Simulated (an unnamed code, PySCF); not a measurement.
Breaking a bond: SMILES C#CC (C₃H₄). The C3–H7 bond (C3 also carries C; H7 carries nothing else) is varied alone, starting from the PBE0/def2-TZVP optimised geometry.

Levels: UKS-B3LYP/6-311+G** = unrestricted B3LYP/6-311+G**, spherical d run with PySCF; RKS-PBE = restricted PBE/cc-pVTZ (unnamed code); MRCISD+Q = unnamed code with FIC MRCISD+Q on CASSCF(2,2)/cc-pVTZ, frozen core.

Energies relative to the lowest point of each curve near equilibrium, in kJ/mol:

```csv
R / Å,UKS-B3LYP/6-311+G**,RKS-PBE
0.84,150.1,155.6
0.91,60.6,64.3
0.95,30.3,33.1
1.04,1.0,1.5
1.14,10.2,8.0
1.17,18.5,15.6
1.41,130.6,121.1
1.59,231.8,217.7
1.93,405.5,383.8
2.63,558.3,601.1
2.90,572.6,648.1
3.69,584.5,717.8
```

Question: What does MRCISD+Q give at the same points?

Answer: 0.84: 150.7; 0.91: 60.6; 0.95: 30.2; 1.04: 0.9; 1.14: 10.3; 1.17: 18.7; 1.41: 129.8; 1.59: 228.4; 1.93: 388.6; 2.63: 545.6; 2.90: 563.1; 3.69: 575.8 (kJ/mol).

The unrestricted determinant behind UKS-B3LYP/6-311+G** is spin-contaminated at 2.13 to 3.69 Å (<S²> up to 1.0, against 0.00 for a pure singlet). The restricted form behind RKS-PBE keeps the bonding electrons paired and can't separate into open-shell fragments.
